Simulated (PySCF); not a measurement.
Gas-phase reaction: 3 c-Si3H6 + 4 SiH3F ⇌ SiF4 + 3 i-Si4H10

Energies from PySCF, thermal terms from the rigid-rotor harmonic-oscillator model, ideal gas at 1 bar. † marks an energy on the PBE0/def2-TZVP geometry and frequencies; other levels use their own. CCSD(T) freezes the core. 6-31G* has spherical d functions here. All species are closed-shell singlets. B3LYP is the form with VWN-RPA correlation. c-Si3H6: computed as isolated molecules; such fragments, hydroxides, amides, oligomers or adducts are transient or little studied in the gas. CCSD(T) isn't extrapolated to the basis-set limit. The harmonic model lacks anharmonicity and excited electronic states, which grow with temperature; levels with a mode under 35 cm⁻¹ are left out. Internal rotation in i-Si4H10 is treated as a harmonic vibration of one conformer, which makes the entropy rough.

```json
[
 {"level": "B3LYP/6-31G*", "ΔE electronic, kJ": "-539", "ΔH°(298 K), kJ": "-521", "ΔS°(298 K), J/K": "-353", "ΔG°(600 K), kJ": "-314"},
 {"level": "BLYP/def2-TZVP†", "ΔE electronic, kJ": "-473", "ΔH°(298 K), kJ": "-455", "ΔS°(298 K), J/K": "-366", "ΔG°(600 K), kJ": "-240"},
 {"level": "CCSD(T)/def2-SVP†", "ΔE electronic, kJ": "-550", "ΔH°(298 K), kJ": "-532", "ΔS°(298 K), J/K": "-366", "ΔG°(600 K), kJ": "-317"},
 {"level": "HF/6-31G*", "ΔE electronic, kJ": "-564", "ΔH°(298 K), kJ": "-549", "ΔS°(298 K), J/K": "-348", "ΔG°(600 K), kJ": "-345"},
 {"level": "M06-2X/def2-TZVP†", "ΔE electronic, kJ": "-534", "ΔH°(298 K), kJ": "-516", "ΔS°(298 K), J/K": "-366", "ΔG°(600 K), kJ": "-301"},
 {"level": "PBE/def2-SVP", "ΔE electronic, kJ": "-527", "ΔH°(298 K), kJ": "-509", "ΔS°(298 K), J/K": "-370", "ΔG°(600 K), kJ": "-291"}
]
```
ΔH° is lowest at HF/6-31G* and highest at BLYP/def2-TZVP†. No reference value is set beside these.
